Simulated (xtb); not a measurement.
C₄H₁₄AlN, charge +1, doublet, at a GFN2-xTB geometry (such geometries of metal compounds can be far from the true shape) (a state made from the parent by changing its charge; the spin is typed, not shown lowest), atoms displaced at random by about 0.05 Å a coordinate. Base run: GFN1-xTB (xtb 6.7.1).

Input for xtb:
```
$ xtb mol.xyz --gfn 1 --chrg 1 --uhf 1 --opt --json

# file mol.xyz
20

Al     1.26000072    -0.19666527     1.01966390
H      1.12615703    -1.74502424     1.09226218
H      2.67735417     0.15637864     0.43472744
H      0.89132268     0.55530081     2.22404898
C     -1.89308560    -0.26099665     1.12380157
C     -1.14688814    -0.62474908    -0.24513898
N      0.01038197     0.18843906    -0.42719309
C      0.78291714    -0.33421587    -1.70937077
C     -0.13004796     1.59239162    -0.63971059
H     -1.19517641     0.00362744     1.86955942
H     -2.35798985     0.78104308     0.98244191
H     -2.61031511    -1.01705479     1.38300900
H     -0.88344468    -1.62125015    -0.08254532
H     -1.74887890    -0.70965711    -1.15157241
H      1.02602914    -1.46958024    -1.48024258
H      1.66512191     0.24151782    -1.88906266
H      0.08055757    -0.31648298    -2.48964486
H     -0.95021535     1.80097683    -1.52969082
H     -0.52977723     2.05993159     0.26156500
H      0.67894061     2.08628484    -0.80090064
```

Variants of this job, named by their change:

| change | ΔE vs base (kJ/mol) | optimiser steps |
|---|---|---|
| base | 0.00 | 23 |
| opt level = tight | -0.01 | 25 |
| engine = lbfgs | 0.00 | - |
| opt level = vtight | -0.01 | 29 |
| engine = inertial | 0.34 | - |
| alpb = chcl3 | -178.3 | 23 |
| opt level = sloppy | 0.39 | 13 |
| opt level = extreme | -0.01 | 34 |
| opt level = loose | 0.34 | 14 |
| opt level = lax | 0.26 | 16 |
